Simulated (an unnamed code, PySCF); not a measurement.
cyanogen (C2N2), singlet, geometry from GFN2-xTB. Base run: CASSCF(4,5)/STO-3G in PySCF.

Input for PySCF:
```python
from pyscf import gto, scf, mcscf
import numpy

mol = gto.M(
    atom='''
N    -0.000000   -0.000000   -1.835109
C    -0.000000   -0.000000   -0.689099
C     0.000000    0.000000    0.689099
N     0.000000    0.000000    1.835109
''',
    basis='sto-3g',
    charge=0,
    spin=0,
    verbose=4,
)

mf = scf.RHF(mol)
mf.kernel()
mc = mcscf.CASSCF(mf, 5, 4)
mc.fix_spin_(ss=0.0)
mc.kernel()
occ = numpy.linalg.eigvalsh(mc.fcisolver.make_rdm1(mc.ci, mc.ncas, mc.nelecas))[::-1]
ss = mc.fcisolver.spin_square(mc.ci, mc.ncas, mc.nelecas)[0]
print('natural occupations', occ.round(4), ' <S^2>', round(ss, 4))
```

Programs used: unnamed code, PySCF; a row that names a program was run with it.

The base run was repeated with changes; each row names its change, and settings that it needs were set with it.

```tsv
change	ΔE vs base (mEh)	natural occupations	<S^2> of the state	outcome
base	0.000	1.95 1.95 0.05 0.05 0.01	0.00	converged
state_average = 2 states	0.688	-	-	converged
active space = 8 electrons, 8 orbitals	-135.0	1.94 1.94 1.91 1.91 0.10 0.10 0.05 0.05	0.00	converged
code = unnamed; correction = SC-NEVPT2, all electrons	-225.1	-	-	converged
active space = 4 electrons, 3 orbitals	38.948	2.00 1.96 0.04	0.00	converged
active space = 10 electrons, 9 orbitals	-	-	-	not converged
fix_spin_ = off	0.000	1.95 1.95 0.05 0.05 0.01	0.00	converged
orbitals = fixed (CASCI)	3.173	1.95 1.95 0.05 0.04 0.01	0.00	converged
orbitals = fixed (CASCI); correction = SC-NEVPT2	-247.5	1.95 1.95 0.05 0.04 0.01	0.00	converged
conv_tol = 1e-5	0.000	1.95 1.95 0.05 0.05 0.01	0.00	converged
active space = 2 electrons, 4 orbitals	21.463	1.93 0.07 0.00 0.00	0.00	converged
```

Active orbitals are taken around the Fermi level unless the row says otherwise; CASSCF can end in different local minima, and two programs can end on different orbitals. State-averaged rows give the lowest state.
